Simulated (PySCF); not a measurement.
Gas-phase reaction: 2 AlCl₃.NH₃ ⇌ 2 AlH + N₂ + 4 HCl + Cl₂

Energies from PySCF, thermal terms from the rigid-rotor harmonic-oscillator model, ideal gas at 1 bar. † marks an energy on the PBE0/def2-TZVP geometry and frequencies; other levels use their own. All species are closed-shell singlets. Adducts (AlCl₃.NH₃) have no counterpoise correction, and HF, PBE, BLYP, B3LYP and PBE0 lack dispersion.

PBE/def2-SVP gives ΔH°(298 K) = 1725 kJ.

Task: What do ωB97M-V/def2-TZVP†, PBE0/def2-SVP†, PBE0/def2-QZVP† give?

Result: ωB97M-V/def2-TZVP†: 1707 kJ; PBE0/def2-SVP†: 1793 kJ; PBE0/def2-QZVP†: 1717 kJ. For scale, ΔH°(298 K) is 1725 kJ at this level, 1707 kJ at ωB97M-V/def2-TZVP†, and runs from 1517 to 1884 kJ over the 19 levels computed († marks an energy on the PBE0/def2-TZVP geometry).
